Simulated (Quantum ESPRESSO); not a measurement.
Effort and miss along a sweep of K_POINTS: SiP₂O₇ (P1, 40 atoms in the cell)

Cell: a = 7.7337 Å, b = 7.7337 Å, c = 7.7337 Å, α = 90.00°, β = 90.00°, γ = 90.00°.

Computed with LDA (PZ), GBRV 1.5 ultrasoft (LDA) pseudopotentials (plane waves; Quantum ESPRESSO).

Base settings: ecutwfc = 40 Ry; ecutrho = 200 Ry; occupations = smearing; smearing = fermi-dirac; degauss = 0.00147 Ry; potentials = {Si: si_lda_v1.uspp.F.UPF, P: p_lda_v1.5.uspp.F.UPF, O: o_lda_v1.2.uspp.F.UPF}; K_POINTS = automatic 2 2 2 1 1 1; conv_thr = 1e-10 Ry; mixing_beta = 0.7.

Misses are taken against the tightest run, automatic 4 4 4 1 1 1, which need not be fully converged itself. The energy is the free energy per atom.

The count of work is k-points × plane waves × bands × iterations; it is no time, and leaves out set-up, grids and terms that scale otherwise. Core times come from one kind of shared machine and are given to one figure; runs under 30 s give none.

The starting cell comes from a database of computed structures (which also holds hypothetical and non-ambient phases and stackings), without a prior relaxation at this level. Its atoms were displaced at random from the sites of space group no. 205. In the base run, forces exceed 1 eV/Å.

```
K_POINTS               energy less reference (meV/atom)  largest difference in the force on any atom (eV/Å)  count of work / reference  core time / reference (rough)
---------------------  --------------------------------  --------------------------------------------------  -------------------------  -----------------------------
automatic 1 1 1 1 1 1                             -5.30                                               0.047                      0.031                           0.06
automatic 2 2 2 1 1 1                             -0.02                                               0.001                       0.12                            0.1
automatic 3 3 3 1 1 1                             -0.01                                               0.000                       0.44                            0.4
automatic 4 4 4 1 1 1                              0.00                                               0.000                        1.0                              1
```

Coarsest setting among those run that, with all tighter ones, holds the energy within 2 meV/atom of the reference: automatic 2 2 2 1 1 1, off by 0.02 meV/atom; it needs 0.12 of the reference's count of work and about 0.1 of the reference's time.

Smallest miss in the energy for at most 0.3 times the reference's count of work: automatic 2 2 2 1 1 1, with a miss of 0.02 meV/atom at a count of 0.12.

The step from automatic 1 1 1 1 1 1 to automatic 2 2 2 1 1 1: it takes the miss in the energy from 5.3 to 0.02 meV/atom, for 4.0 times the count of work and roughly 2 times the time.
